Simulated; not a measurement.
A self-consistent single point of Zr (P1, 4 atoms in the cell) with the unnamed code.

Method: PBE, PAW files (plane waves; the unnamed code).

```yaml
crystal:
  lattice:
    - [3.21942, 0.00000, 0.00000]
    - [-1.60971, 2.78810, 0.00000]
    - [0.00000, 0.00000, 10.35851]
  atoms:
    - { symbol: Zr, position: [0.99106, 0.99741, 0.99303] }
    - { symbol: Zr, position: [0.99550, 0.01125, 0.51003] }
    - { symbol: Zr, position: [0.35592, 0.67619, 0.24990] }
    - { symbol: Zr, position: [0.65751, 0.31516, 0.74704] }
```

Reference input (self-consistent single point, DFT, PBE, plane waves, PAW files): basis.ecutwfc = 420 eV; kpoints.mp_grid.grid = 11 11 3; hamiltonian.xc = pbe; hamiltonian.pseudopotentials = {kind: paw} (an earlier, softer set of the program's PAW files); scf.occupations.method = cold; scf.occupations.width = 0.1 eV. This run's input differs from it in these lines:

Input for the unnamed code:
```diff
@@ -11,3 +11,3 @@
 basis:
-  ecutwfc: 420.0
+  ecutwfc: 170.0
 kpoints:
```

Output (repeated stretches shortened):

```
SCF iter   1: F=—  HF=-16725.801406 eV  |F-HF|=—  |Δ(HF+E_count)|=         —  Δρ=6.36e-2  dr2=5.00e0  ethr=3.10e-3  ⟨swp⟩=4.0  Hψ=17324  notcnv=0
all-band conjugate gradients solve this SCF's bands
preconditioner: auto → Kerker (q_TF=auto, 2.444 Å⁻¹)
SCF iter   2: F=—  HF=-16724.606895 eV  |F-HF|=—  |Δ(HF+E_count)|=    1.19e0  S|Δr|=    0.00e0  Δρ=3.35e-2  dr2=1.00e0  ethr=3.10e-3  ⟨swp⟩=3.0  Hψ=11946  notcnv=0  defer=29
   [... lines left out ...]
SCF iter   6: F=—  HF=-16724.196929 eV  |F-HF|=—  |Δ(HF+E_count)|=   1.96e-6  S|Δr|=    0.00e0  Δρ=5.57e-5  dr2=3.48e-6  ethr=3.19e-7  ⟨swp⟩=1.1  Hψ=5266  notcnv=0  defer=29
SCF iter   7: F=—  HF=-16724.196855 eV  |F-HF|=—  |Δ(HF+E_count)|=   7.40e-5  S|Δr|=    0.00e0  Δρ=1.07e-5  dr2=1.46e-7  ethr=7.25e-9  ⟨swp⟩=2.0  Hψ=6783  notcnv=0  defer=29
SCF iter   8: F=-16724.196855 eV  HF=-16724.196855 eV  |F-HF|=3.79e-9  |Δ(HF+E_count)|=   5.76e-9  S|Δr|=    0.00e0  Δρ=2.72e-6  dr2=9.50e-9  ethr=2.08e-10  ⟨swp⟩=4.6  Hψ=16454  notcnv=0
SCF 1 converged in 8 iterations: F = -16724.196855 eV  dr2 = 9.50e-9
Stability not checked (fill_not_monotonic)
Free energy (F): -16724.196855 eV
Internal energy: -16724.187911 eV  (E = F + TS)
E sigma→0 (E₀):  -16724.193874 eV
Entropy (-TS):   -0.008944 eV (-2.236 meV/atom)
Fermi energy:    14.141130 eV
--- Forces (eV/Å), atoms counted from 1 ---
  atom   1  Zr     0.04664248    -0.01070199     0.39106597
  atom   2  Zr     0.04800593    -0.02999737    -0.73167077
  atom   3  Zr    -0.05574825     0.02088724     0.04320476
  atom   4  Zr    -0.03889796     0.01981170     0.29741688
--- Stress (GPa, compression-positive) ---
        5.264737       0.193669       0.004726
        0.193669       4.920144       0.047686
        0.004726       0.047686       6.220100
  P = ⅓ Tr σ = 5.4683 GPa (54.683 kbar)
  The stress holds the Pulay correction. Without it, at fixed plane waves, as pw.x and ABINIT print it: P = -76.9526 GPa
```

The run converged in 8 iterations. Against the reference run the free energy goes up by 2.75 eV/atom, the pressure goes from 0.87 to 5.47 GPa and the largest force goes from 0.628 to 0.734 eV/Å.

The starting cell was generated: these elements placed on a structure prototype, without a prior relaxation; it need not be a known phase or ordering of this composition. Its atoms were displaced at random from the sites of space group no. 194. The unnamed code's pressure includes its estimate of the finite-basis (Pulay) stress. Without the estimate this run gives -76.95 GPa. The cutoff lies below the one recommended for these files.
